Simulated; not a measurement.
**Si (diamond structure), cut as (110) film, 12 layers, monofluoride, F-ended, Si24F4: gap against strain**

Method: PBE (plane waves to 420 eV, PAW).

Model cells with vacuum, atoms relaxed in the symmetry of the start, in-plane lattice strained and held; no spin polarisation, no spin-orbit coupling. All 7 runs at hand. Cells whose bonds changed on relaxing and cells without a resolved gap are not counted.

```csv
strain ε (%),Kohn-Sham gap (eV),fit,residual
-4.0,0.132,0.160,-0.028
-2.0,0.582,0.523,0.059
0.0,0.741,0.746,-0.005
1.0,0.792,0.804,-0.012
2.0,0.791,0.828,-0.037
4.0,0.791,0.768,0.023
```

Least squares on these 6 rows with a + b·ε + c·ε² gives a = 0.7460, b = 0.07604, c = -0.01763; the standard error (residuals over rows less coefficients) is 0.0456 eV. It is the least of the forms tried; the others: a + b·ε, 0.1486 eV.

One run of the series is withheld: strain ε (%) -1.0. What does the fit predict for it, and what does the run give?

The fit gives 0.652 eV; the run gives 0.677 eV. The fit is low by 0.025 eV, within twice its standard error.
